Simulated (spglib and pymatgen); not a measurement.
```cif
data_H4B4Ca4O12
_chemical_formula_sum 'Ca4 B4 H4 O12'
_space_group_name_H-M_alt 'P21/c'
_space_group_IT_number 14
_space_group_name_Hall '-P 2ybc'
_cell_length_a 3.59817
_cell_length_b 9.58592
_cell_length_c 8.18167
_cell_angle_alpha 90.000
_cell_angle_beta 111.335
_cell_angle_gamma 90.000
loop_
_space_group_symop_operation_xyz
  'x, y, z'
  '-x, -y, -z'
  '-x, y+1/2, -z+1/2'
  'x, -y+1/2, z+1/2'
loop_
_atom_site_label
_atom_site_type_symbol
_atom_site_symmetry_multiplicity
_atom_site_Wyckoff_symbol
_atom_site_fract_x
_atom_site_fract_y
_atom_site_fract_z
_atom_site_occupancy
Ca1 Ca 4 e 0.08193 0.49269 0.29107 1
B1 B 4 e 0.29705 0.26406 0.07802 1
H1 H 4 e 0.19285 0.73603 0.14394 1
O1 O 4 e 0.31417 0.12042 0.07538 1
O2 O 4 e 0.52820 0.34544 0.21433 1
O3 O 4 e 0.00578 0.16588 0.43522 1
```

Problem. Compute the powder pattern for Cu Kα radiation (λ = 1.54184 Å).

Solution. Simulated powder pattern, Cu Kα, λ = 1.54184 Å (kinematic, ideal powder, no thermal factors, no anomalous dispersion; the 30 strongest lines at most, above 1 %, up to 2θ = 90°):

| 2θ (°) | I/Imax (%) | hkl |
|---|---|---|
| 14.85 | 30 | (011) |
| 18.51 | 20 | (020) |
| 23.34 | 27 | (002) |
| 26.54 | 12 | (-1 1 1) |
| 26.60 | 23 | (100) |
| 28.21 | 13 | (110) |
| 29.88 | 59 | (-1 1 2) |
| 29.96 | 69 | (022) |
| 30.33 | 21 | (031) |
| 32.60 | 42 | (120) |
| 34.08 | 100 | (-1 2 2) |
| 36.59 | 15 | (013) |
| 37.99 | 16 | (121) |
| 40.18 | 33 | (023) |
| 43.66 | 34 | (131) |
| 44.67 | 18 | (042) |
| 45.40 | 15 | (-1 0 4) |
| 45.52 | 8.9 | (-1 4 1) |
| 45.62 | 15 | (033) |
| 46.59 | 22 | (140) |
| 47.69 | 36 | (-1 4 2) |
| 49.43 | 11 | (-1 2 4) |
| 50.93 | 14 | (-2 0 2) |
| 52.33 | 20 | (-2 1 1) |
| 53.45 | 23 | (113) |
| 57.39 | 14 | (-1 1 5) |
| 57.70 | 9.4 | (060) |
| 59.52 | 8.0 | (-2 1 4) |
| 68.15 | 8.7 | (231) |
| 68.16 | 8.1 | (035) |

Coordinates from mp-1192226 of the Materials Project (computed, not measured). By spglib and pymatgen, symprec 0.01 Å.
